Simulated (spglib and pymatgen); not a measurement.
## Lu₂Pd₂Pb in P4/mbm

Space group P4/mbm (No. 127); a = b = 7.7124 Å, c = 3.5646 Å, α = β = γ = 90.00°

```tsv
atom	site	symmetry	x	y	z
Lu	4h	m.2m	0.3307	0.1693	0.5000
Pd	4g	m.2m	0.1264	0.3736	0.0000
Pb	2a	4/m..	0.0000	0.0000	0.0000
```

Problem. How many optical modes are there at Γ, of which symmetry, and which show in IR and Raman spectra?

Solution. Point group 4/mmm, 10 atoms in the primitive cell, 30 modes. Γ = 2A1g + 2A2g + 2B1g + 2B2g + 2Eg + A1u + 3A2u + 2B1u + 6Eu. Acoustic: A2u + Eu. IR active: 2A2u + 5Eu. Raman active: 2A1g + 2B1g + 2B2g + 2Eg. Silent: 2A2g + A1u + 2B1u. (Labels as in phonopy's character tables, standard setting.)

Structure: Materials Project mp-31091, relaxed with DFT. Worked out with spglib and pymatgen to 0.01 Å.
